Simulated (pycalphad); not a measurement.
An equivalent pycalphad script:

```python
from pycalphad import Database, equilibrium, calculate, variables as v
import numpy as np
db = Database('COST507.tdb')
comps = ['CE', 'AL', 'VA']
phases = ['AL11_CEND3H', 'AL11_CEND3L', 'AL2_CEND', 'AL3_CEND', 'AL_CEND', 'AL_CEND3H', 'AL_CEND3L', 'BCC_A2', 'FCC_A1', 'LIQUID']
eq = equilibrium(db, comps, phases, {v.X('AL'): 0.461, v.T: np.arange(1750, 499, -40), v.P: 101325, v.N: 1}, output=['HM', 'SM'])
```

All values are pycalphad results on the COST 507 light-alloy database (1999) (1 atm), not direct measurements. These are 1990s assessments: newer ones move some temperatures and phases. Phase fractions are per mole of atoms. Diffusion is slow at the low end, where real alloys seldom reach equilibrium.

Results at three of the temperatures:

```
T = 1750.00 K, P = 101325 Pa, N = 1 mol of atoms
G = -166671 J/mol, H = 20654 J/mol, S = 107.04 J/(mol K)  (SER reference)
chemical potentials (J/mol): Ce -190382, Al -138947
phase             fraction      x(Ce)      x(Al)
LIQUID              1.0000     0.5390     0.4610
```

```
T = 1230.00 K, P = 101325 Pa, N = 1 mol of atoms
G = -114709 J/mol, H = -3180 J/mol, S = 90.67 J/(mol K)  (SER reference)
chemical potentials (J/mol): Ce -121230, Al -107085
phase             fraction      x(Ce)      x(Al)
LIQUID              0.7345     0.6133     0.3867
AL2_CEND            0.2655     0.3333     0.6667
```

```
T = 550.00 K, P = 101325 Pa, N = 1 mol of atoms
G = -65988 J/mol, H = -35620 J/mol, S = 55.22 J/(mol K)  (SER reference)
chemical potentials (J/mol): Ce -44400, Al -91229
phase             fraction      x(Ce)      x(Al)
AL_CEND             0.8440     0.5000     0.5000
AL_CEND3H           0.1560     0.7500     0.2500
```

Changes of the phase set, refined by bisection:

```json
[
 {"T (K)": "1478.4", "phases above": "LIQUID", "phases below": "AL2_CEND + LIQUID"},
 {"T (K)": "1115.2", "phases above": "AL2_CEND + LIQUID", "phases below": "AL_CEND + LIQUID"},
 {"T (K)": "941.1", "phases above": "AL_CEND + LIQUID", "phases below": "AL_CEND + AL_CEND3H"},
 {"T (K)": "523.1", "phases above": "AL_CEND + AL_CEND3H", "phases below": "AL_CEND + AL_CEND3L"}
]
```

Database names, with the compositions (at.%) that they take in these runs: AL2_CEND: Al 67 Ce 33; AL_CEND: Ce 50 Al 50; AL_CEND3H: Ce 75 Al 25; AL_CEND3L: Ce 75 Al 25.
